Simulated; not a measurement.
# Amorphous SiCO: valence band and core levels, part 5 of 7

How wide do site differences make the core lines of amorphous SiCO?

DFT, LDA, plane-wave PAW, scalar-relativistic; PAW set soft_1.

So far. Step 5 (Dynamics at 300 K): Beyond half the shortest lattice vector, 4.2 Å, g(r) counts periodic images.

### 6. Relaxation

The quenched cell is relaxed to a local minimum.

Input file input.yaml:

```yaml
crystal:
  lattice:
    - [8.400328157, 0.0, 0.0]
    - [0.0, 8.400328157, 0.0]
    - [0.0, 0.0, 8.400328157]
  atoms:
    - { symbol: Si, position: [0.3543938351, 0.5674391602, 0.1231599288] }
    - { symbol: Si, position: [0.2526178513, 1.3040683719, 0.5681912485] }
    - { symbol: Si, position: [0.5894152943, 0.5462170669, 0.6576272756] }
    - { symbol: Si, position: [-0.0065617991, 0.27450197, 0.7776495918] }
    - { symbol: Si, position: [0.7476306701, 0.0780500767, 0.2098064722] }
    - { symbol: Si, position: [0.0414173161, 0.0208371273, 0.3891068928] }
    - { symbol: Si, position: [0.6617608225, 0.7362263324, 0.119329473] }
    - { symbol: Si, position: [0.9016915944, 0.9773395128, 0.7473793916] }
    - { symbol: Si, position: [0.1399272133, 0.6072512425, 0.8581591648] }
    - { symbol: Si, position: [0.6761566934, 1.2312251736, 0.9079216348] }
    - { symbol: Si, position: [0.6909014494, 0.9267688306, 0.4483211496] }
    - { symbol: Si, position: [0.8960888552, 0.6823687473, 0.5421201007] }
    - { symbol: Si, position: [0.5516154084, 0.8809116423, 0.7271168531] }
    - { symbol: Si, position: [0.9383509889, 0.807162139, 0.0515834725] }
    - { symbol: O, position: [0.8163425092, 0.6297442789, 0.3733441669] }
    - { symbol: O, position: [0.1528887094, 1.2911405613, -0.0923228929] }
    - { symbol: O, position: [0.1901717862, 0.7893828315, 0.8054204449] }
    - { symbol: O, position: [0.1644796095, 1.1473707768, 0.4784305541] }
    - { symbol: O, position: [0.3496767224, 0.3854774594, 0.0322064747] }
    - { symbol: O, position: [0.9371057316, 0.1381335856, 1.2589468428] }
    - { symbol: O, position: [0.3320629131, 1.0033619941, -0.0338526684] }
    - { symbol: O, position: [0.8293290405, 0.6430607357, 1.0751591706] }
    - { symbol: O, position: [0.5023929653, 0.6638077022, 0.0365450045] }
    - { symbol: O, position: [0.8445615672, 1.3184625788, 0.8869883927] }
    - { symbol: O, position: [0.325388484, 0.3955047289, 0.4102048555] }
    - { symbol: O, position: [0.760338191, 0.638812684, 0.6760134607] }
    - { symbol: O, position: [0.6504606031, 1.2304662474, 0.1081794448] }
    - { symbol: O, position: [0.049043603, 0.5722464506, 0.5660879424] }
    - { symbol: C, position: [0.5526776663, 0.3533961033, 0.7613633521] }
    - { symbol: C, position: [0.7108422059, 0.9908097208, 0.8657810361] }
    - { symbol: C, position: [0.7441223456, 0.9321198602, 1.0417536862] }
    - { symbol: C, position: [0.9051510672, -0.0926821675, 0.5308387474] }
    - { symbol: C, position: [0.659442064, 0.7068888021, 0.3513809308] }
    - { symbol: C, position: [0.0969939713, 0.4548977806, 0.6662541031] }
    - { symbol: C, position: [0.4209986166, 0.5107798814, 0.3476599186] }
    - { symbol: C, position: [0.3929986947, 0.9890629881, -0.1538018776] }
    - { symbol: C, position: [0.3018988602, 0.3299204194, -0.1071388788] }
    - { symbol: C, position: [0.5314395606, 0.5982814646, 0.4317336319] }
    - { symbol: C, position: [0.1020477482, 0.8320768788, 0.2190706095] }
    - { symbol: C, position: [0.3844727637, 0.3066536649, -0.2422420222] }
    - { symbol: C, position: [0.2006525249, 0.7249046412, 0.1702446646] }
    - { symbol: C, position: [0.0215631452, 0.8183946648, 0.8492439182] }
kpoints:
  mp_grid: { grid: [2, 2, 2] }
scf:
  occupations: { method: fermi_dirac, width: 0.03 }
  n_extra_bands: 29
hamiltonian:
  xc: lda
  pseudopotentials: { kind: paw, paw: { folder: soft_1 }, xc_functional: pbe }
output:
  forces: true
relax:
  f_tol: 0.05
  max_steps: 60
```

Run with:

```sh
dft run input.yaml --threads 8 --pin off --max-ram 23552MiB --backend cpu --events-out ev --progress --plain --runs-dir out
```

Numbers of over 12 decimals in the logs are rounded to 6 here.

Output:

```text
[...]
Crystal: 42 atoms, lattice volume = 592.773 Å³
Basis set: ecut = 420 eV, 11633 PW (Γ)
Bands: 127, of which v1, the nominal top of the filled ones, is band 98 counted from 1 (97 counted from 0)
Symmetry: 1 space group operations
[...]
k-points: 8
[...]
SCF iter   1: F=—  HF=-19719.162064 eV  |F-HF|=—  |Δ(HF+E_count)|=         —  Δρ=1.10e-1  dr2=1.29e2  ethr=3.10e-3  ⟨swp⟩=7.8  Hψ=5216  notcnv=0  defer=43
[...]
SCF iter  11: F=-19685.248067 eV  HF=-19685.248067 eV  |F-HF|=4.89e-7  |Δ(HF+E_count)|=   1.75e-5  Δρ=2.96e-5  dr2=6.79e-6  ethr=1.85e-8  ⟨swp⟩=4.0  Hψ=3132  notcnv=0
SCF 1 converged in 11 iterations: F = -19685.248067 eV  dr2 = 6.79e-6
[...]
relax step   1: F+E_penalty+E_count = -19685.24806730 eV  Δ(F+E_penalty+E_count) = +0.000e0 eV  max|allowed force component| = 2.216e0 eV/Å  Δτ_max = 0.0000 Å  (11 SCF iters, dr2 threshold 6.25e-5 eV, accepted)
[...]
SCF iter   7: F=-19686.258172 eV  HF=-19686.258177 eV  |F-HF|=4.23e-6  |Δ(HF+E_count)|=   1.88e-6  Δρ=5.50e-5  dr2=2.20e-5  ethr=5.10e-8  ⟨swp⟩=2.5  Hψ=3358  notcnv=0
SCF 2 converged in 7 iterations: F = -19686.258172 eV  dr2 = 2.20e-5
[...]
relax step   2: F+E_penalty+E_count = -19686.25817250 eV  Δ(F+E_penalty+E_count) = -1.010e0 eV  max|allowed force component| = 1.487e0 eV/Å  Δτ_max = 0.1928 Å  (7 SCF iters, dr2 threshold 1.00e-4 eV, accepted)
SCF iter   1: F=—  HF=-19686.712676 eV  |F-HF|=—  |Δ(HF+E_count)|=         —  Δρ=1.00e-2  dr2=3.17e-1  ethr=1.83e-3  ⟨swp⟩=3.9  Hψ=2651  notcnv=0  defer=121
[...]
SCF iter   7: F=-19686.620279 eV  HF=-19686.620283 eV  |F-HF|=4.35e-6  |Δ(HF+E_count)|=   2.45e-6  Δρ=5.31e-5  dr2=1.88e-5  ethr=4.52e-8  ⟨swp⟩=4.0  Hψ=3171  notcnv=0
SCF 3 converged in 7 iterations: F = -19686.620279 eV  dr2 = 1.88e-5
[...]
relax step   3: F+E_penalty+E_count = -19686.62027905 eV  Δ(F+E_penalty+E_count) = -3.621e-1 eV  max|allowed force component| = 1.165e0 eV/Å  Δτ_max = 0.1953 Å  (7 SCF iters, dr2 threshold 1.00e-4 eV, accepted)
[... from here on, the SCF cycles and remarks between the steps are left out ...]
relax step   4: F+E_penalty+E_count = -19686.69019967 eV  Δ(F+E_penalty+E_count) = -6.992e-2 eV  max|allowed force component| = 5.106e-1 eV/Å  Δτ_max = 0.2000 Å  (7 SCF iters, dr2 threshold 1.00e-4 eV, accepted)
relax step   5: F+E_penalty+E_count = -19686.80409291 eV  Δ(F+E_penalty+E_count) = -1.139e-1 eV  max|allowed force component| = 1.859e-1 eV/Å  Δτ_max = 0.0797 Å  (6 SCF iters, dr2 threshold 5.01e-5 eV, accepted)
relax step   6: F+E_penalty+E_count = -19686.81925236 eV  Δ(F+E_penalty+E_count) = -1.516e-2 eV  max|allowed force component| = 1.238e-1 eV/Å  Δτ_max = 0.0680 Å  (6 SCF iters, dr2 threshold 4.58e-6 eV, accepted)
relax step   7: F+E_penalty+E_count = -19686.79671043 eV  Δ(F+E_penalty+E_count) = +2.254e-2 eV  max|allowed force component| = 3.719e-1 eV/Å  Δτ_max = 0.0796 Å  (9 SCF iters, rejected (line search))
relax step   8: F+E_penalty+E_count = -19686.83143952 eV  Δ(F+E_penalty+E_count) = -1.219e-2 eV  max|allowed force component| = 1.083e-1 eV/Å  Δτ_max = 0.0388 Å  (9 SCF iters, accepted)
relax step   9: F+E_penalty+E_count = -19686.83902735 eV  Δ(F+E_penalty+E_count) = -7.588e-3 eV  max|allowed force component| = 1.101e-1 eV/Å  Δτ_max = 0.0566 Å  (6 SCF iters, dr2 threshold 5.20e-6 eV, accepted)
relax step  10: F+E_penalty+E_count = -19686.83890069 eV  Δ(F+E_penalty+E_count) = +1.267e-4 eV  max|allowed force component| = 4.505e-1 eV/Å  Δτ_max = 0.0905 Å  (7 SCF iters, dr2 threshold 9.28e-6 eV, rejected (line search))
relax step  11: F+E_penalty+E_count = -19686.83902833 eV  Δ(F+E_penalty+E_count) = -9.736e-7 eV  max|allowed force component| = 1.102e-1 eV/Å  Δτ_max = 0.0000 Å  (9 SCF iters, accepted)
relax step  12: F+E_penalty+E_count = -19686.83890641 eV  Δ(F+E_penalty+E_count) = +1.219e-4 eV  max|allowed force component| = 4.520e-1 eV/Å  Δτ_max = 0.0905 Å  (6 SCF iters, dr2 threshold 1.21e-5 eV, rejected (line search))
relax step  13: F+E_penalty+E_count = -19686.84366505 eV  Δ(F+E_penalty+E_count) = -4.637e-3 eV  max|allowed force component| = 7.114e-2 eV/Å  Δτ_max = 0.0442 Å  (8 SCF iters, accepted)
relax step  14: F+E_penalty+E_count = -19686.84603410 eV  Δ(F+E_penalty+E_count) = -2.369e-3 eV  max|allowed force component| = 7.982e-2 eV/Å  Δτ_max = 0.0750 Å  (9 SCF iters, accepted)
relax step  15: F+E_penalty+E_count = -19686.84993975 eV  Δ(F+E_penalty+E_count) = -3.906e-3 eV  max|allowed force component| = 7.915e-2 eV/Å  Δτ_max = 0.0650 Å  (7 SCF iters, dr2 threshold 2.66e-6 eV, accepted)
relax step  16: F+E_penalty+E_count = -19686.85322223 eV  Δ(F+E_penalty+E_count) = -3.282e-3 eV  max|allowed force component| = 1.874e-1 eV/Å  Δτ_max = 0.0747 Å  (7 SCF iters, dr2 threshold 6.16e-6 eV, accepted)
relax step  17: F+E_penalty+E_count = -19686.85683642 eV  Δ(F+E_penalty+E_count) = -3.614e-3 eV  max|allowed force component| = 1.630e-1 eV/Å  Δτ_max = 0.0670 Å  (6 SCF iters, dr2 threshold 3.45e-5 eV, accepted)
relax step  18: F+E_penalty+E_count = -19686.85641402 eV  Δ(F+E_penalty+E_count) = +4.224e-4 eV  max|allowed force component| = 5.244e-1 eV/Å  Δτ_max = 0.0597 Å  (6 SCF iters, dr2 threshold 2.01e-5 eV, rejected (line search))
relax step  19: F+E_penalty+E_count = -19686.85938963 eV  Δ(F+E_penalty+E_count) = -2.553e-3 eV  max|allowed force component| = 7.171e-2 eV/Å  Δτ_max = 0.0292 Å  (8 SCF iters, accepted)
relax step  20: F+E_penalty+E_count = -19686.84996170 eV  Δ(F+E_penalty+E_count) = +9.428e-3 eV  max|allowed force component| = 3.322e-1 eV/Å  Δτ_max = 0.1000 Å  (10 SCF iters, rejected (line search))
relax step  21: F+E_penalty+E_count = -19686.83360015 eV  Δ(F+E_penalty+E_count) = +2.579e-2 eV  max|allowed force component| = 4.337e-1 eV/Å  Δτ_max = 0.0450 Å  (10 SCF iters, rejected (line search))
SCF iter   1: F=—  HF=-19686.876012 eV  |F-HF|=—  |Δ(HF+E_count)|=         —  Δρ=3.72e-3  dr2=5.12e-2  ethr=4.24e-4  ⟨swp⟩=3.0  Hψ=2133  notcnv=0  defer=176
[...]
SCF iter   9: F=-19686.861019 eV  HF=-19686.861019 eV  |F-HF|=6.54e-9  |Δ(HF+E_count)|=   1.08e-7  Δρ=2.50e-6  dr2=4.84e-8  ethr=5.10e-11  ⟨swp⟩=5.0  Hψ=3702  notcnv=0
SCF 22 converged in 9 iterations: F = -19686.861019 eV  dr2 = 4.84e-8
relax step  22: F+E_penalty+E_count = -19686.86101930 eV  Δ(F+E_penalty+E_count) = -1.630e-3 eV  max|allowed force component| = 2.985e-2 eV/Å  Δτ_max = 0.0222 Å  (9 SCF iters, accepted)
SCF converged after 9 iterations
Free energy (F): -19686.861019 eV
[...]
Internal energy: -19686.858323 eV  (E = F + TS)
E sigma→0 (E₀):  -19686.859671 eV
Entropy (-TS):   -0.002696 eV (-0.064 meV/atom)
Fermi energy:    4.790144 eV
[...]
--- Forces (eV/Å), atoms counted from 1 ---
  atom   1  Si    -0.00673461     0.00347602    -0.00666573
  atom   2  Si     0.00205845    -0.00421341     0.00383967
  atom   3  Si     0.00818454     0.00533578     0.00661516
  atom   4  Si     0.00500489    -0.00225196    -0.00102838
  atom   5  Si     0.00353569    -0.00153915     0.00042921
  atom   6  Si    -0.00206086     0.00131545    -0.00213834
  atom   7  Si    -0.00138376    -0.00427722     0.00388574
  atom   8  Si    -0.00686081     0.00090102     0.00346684
  atom   9  Si     0.00949018     0.00060850    -0.00636088
  atom  10  Si    -0.00312293    -0.00194100    -0.00094161
  atom  11  Si     0.00206830    -0.00292033    -0.00168052
  atom  12  Si    -0.00383064     0.00162806     0.00107419
  atom  13  Si     0.00398554    -0.00611948     0.00391145
  atom  14  Si    -0.00528737     0.00622588    -0.00445343
  atom  15  O     -0.01176895     0.00161997    -0.01195059
  atom  16  O     -0.00938570     0.00468313     0.00207731
  atom  17  O     -0.00847020    -0.01278782     0.00629915
  atom  18  O      0.00672473    -0.00292200     0.00036283
  atom  19  O      0.01568178    -0.01174455     0.01864766
  atom  20  O     -0.00682776     0.00143296    -0.00192073
  atom  21  O      0.00835908    -0.01503898    -0.02126334
  atom  22  O      0.00196426    -0.00076153    -0.00526939
  atom  23  O     -0.00335778    -0.00082763     0.00056220
  atom  24  O      0.00174159    -0.00027829     0.00214916
  atom  25  O     -0.02985097    -0.00164387    -0.00312905
  atom  26  O     -0.01398014     0.00142759     0.00511857
  atom  27  O     -0.00043722     0.00096926     0.00216237
  atom  28  O      0.00476672    -0.00701940    -0.00415048
  atom  29  C     -0.00779440    -0.00332949    -0.00164213
  atom  30  C      0.00259104     0.00285784    -0.01079706
  atom  31  C      0.00401047    -0.00302825     0.01192851
  atom  32  C     -0.00081024     0.00227547     0.00550335
  atom  33  C      0.00616430    -0.00162861     0.00369770
  atom  34  C     -0.00105198     0.00557297     0.00625091
  atom  35  C      0.01507676     0.00443771    -0.00502987
  atom  36  C     -0.01357910     0.01364255     0.01372114
  atom  37  C      0.00196700     0.00473678    -0.02302249
  atom  38  C      0.00955456     0.00341305    -0.00361905
  atom  39  C      0.00553846     0.00167566     0.00140156
  atom  40  C      0.00442258     0.00877003     0.00432857
  atom  41  C      0.00628766     0.00656942     0.00581341
  atom  42  C      0.00747193     0.00060243     0.00184833
  max |Σ_I F_I| component: 9.54e-5 eV/Å
--- Relaxed structure (22 steps of the walk, 16 accepted, 0 SCFs on fresh bases) ---
  F+E_penalty+E_count = -19686.86101930 eV   max|allowed force component| = 2.985e-2 eV/Å
  atoms:
    - { symbol: Si, position: [0.358454, 0.567588, 0.147534] }
    - { symbol: Si, position: [0.248580, 1.310606, 0.576682] }
    - { symbol: Si, position: [0.596839, 0.549541, 0.661130] }
    - { symbol: Si, position: [-0.00717878, 0.282527, 0.779336] }
    - { symbol: Si, position: [0.740291, 0.082406, 0.199667] }
    - { symbol: Si, position: [0.035887, 0.018753, 0.388001] }
    - { symbol: Si, position: [0.671680, 0.732835, 0.123332] }
    - { symbol: Si, position: [0.913262, 0.989406, 0.739816] }
    - { symbol: Si, position: [0.134835, 0.613524, 0.839663] }
    - { symbol: Si, position: [0.670058, 1.238965, 0.901221] }
    - { symbol: Si, position: [0.675423, 0.925078, 0.451758] }
    - { symbol: Si, position: [0.895546, 0.683021, 0.538529] }
    - { symbol: Si, position: [0.570031, 0.874363, 0.729898] }
    - { symbol: Si, position: [0.952151, 0.809204, 0.043246] }
    - { symbol: O, position: [0.811791, 0.634684, 0.371125] }
    - { symbol: O, position: [0.137171, 1.288352, -0.081591] }
    - { symbol: O, position: [0.196972, 0.802560, 0.774155] }
    - { symbol: O, position: [0.160911, 1.144843, 0.482963] }
    - { symbol: O, position: [0.338600, 0.398186, 0.047586] }
    - { symbol: O, position: [0.921972, 0.124327, 1.268844] }
    - { symbol: O, position: [0.334676, 0.996395, -0.049918] }
    - { symbol: O, position: [0.841218, 0.645167, 1.068793] }
    - { symbol: O, position: [0.501711, 0.665267, 0.056836] }
    - { symbol: O, position: [0.842806, 1.327679, 0.887666] }
    - { symbol: O, position: [0.342860, 0.391532, 0.426618] }
    - { symbol: O, position: [0.784310, 0.606929, 0.678234] }
    - { symbol: O, position: [0.650467, 1.226368, 0.101836] }
    - { symbol: O, position: [0.047789, 0.561398, 0.534746] }
    - { symbol: C, position: [0.543907, 0.363835, 0.767633] }
    - { symbol: C, position: [0.716349, 0.999165, 0.865642] }
    - { symbol: C, position: [0.753327, 0.929497, 1.038709] }
    - { symbol: C, position: [0.896035, -0.090915, 0.528548] }
    - { symbol: C, position: [0.657777, 0.706971, 0.354328] }
    - { symbol: C, position: [0.091301, 0.459066, 0.657160] }
    - { symbol: C, position: [0.424631, 0.513030, 0.358732] }
    - { symbol: C, position: [0.372727, 0.932156, -0.165863] }
    - { symbol: C, position: [0.287272, 0.337822, -0.093358] }
    - { symbol: C, position: [0.542255, 0.592510, 0.436214] }
    - { symbol: C, position: [0.101775, 0.836333, 0.219344] }
    - { symbol: C, position: [0.374985, 0.321442, -0.230633] }
    - { symbol: C, position: [0.196352, 0.721094, 0.178633] }
    - { symbol: C, position: [0.037146, 0.829337, 0.838171] }
```

Wall time 85 s (8 threads of Arm Neoverse V2, shared host); peak memory 2.8 GiB.

Relaxation path:

| step | energy less that of the first step (eV) | largest force component (eV/Å) |
| --- | --- | --- |
| 1 | 0.0000 | 2.2158 |
| 2 | -1.0101 | 1.4867 |
| 3 | -1.3722 | 1.1647 |
| 4 | -1.4421 | 0.5106 |
| 5 | -1.5560 | 0.1859 |
| 6 | -1.5712 | 0.1238 |
| 7 | -1.5486 | 0.3719 |
| 8 | -1.5834 | 0.1083 |
| 9 | -1.5910 | 0.1101 |
| 10 | -1.5908 | 0.4505 |
| 11 | -1.5910 | 0.1102 |
| 12 | -1.5908 | 0.4520 |
| 13 | -1.5956 | 0.0711 |
| 14 | -1.5980 | 0.0798 |
| 15 | -1.6019 | 0.0792 |
| 16 | -1.6052 | 0.1874 |
| 17 | -1.6088 | 0.1630 |
| 18 | -1.6083 | 0.5244 |
| 19 | -1.6113 | 0.0717 |
| 20 | -1.6019 | 0.3322 |
| 21 | -1.5855 | 0.4337 |
| 22 | -1.6130 | 0.0299 |

Relaxation steps 7, 10, 12, 18, 20, 21 were tried and not accepted.

The atoms that moved most (Å):

| atom | dx | dy | dz | length |
| --- | --- | --- | --- | --- |
| C36 | -0.170 | -0.478 | -0.101 | 0.517 |
| O26 | 0.201 | -0.268 | 0.019 | 0.336 |
| O17 | 0.057 | 0.111 | -0.263 | 0.291 |
| O28 | -0.011 | -0.091 | -0.263 | 0.279 |
| Si1 | 0.034 | 0.001 | 0.205 | 0.208 |
| O25 | 0.147 | -0.033 | 0.138 | 0.204 |
| O19 | -0.093 | 0.107 | 0.129 | 0.192 |
| O20 | -0.127 | -0.116 | 0.083 | 0.191 |

Numbers from this step:

```yaml
free_energy: -19686.8610 eV
energy_at_zero_smearing: -19686.8597 eV
smearing_term_ts: 0.002696 eV
fermi_energy: 4.790 eV
gap_by_band_count: 0.2434 eV
```

The relaxation ends 38 meV an atom lower, with a largest force component of 0.030 eV/Å.

(Part 5 of 7 ends here.)

[Logs are printed without paths, hosts, clocks, repeated set-up lines and the standing remarks that a program may print on its own settings, such as how far it seeks lower states.]

[Hosts, paths, dates, database ids (printed as entryN), source tags and the programs' standing remarks are cut or masked in the printed files.]

[Maps of the electrostatic potential energy from the program leave out the sawtooth potential of an applied field or a dipole correction, so their vacuum need not be flat; work functions include it.]
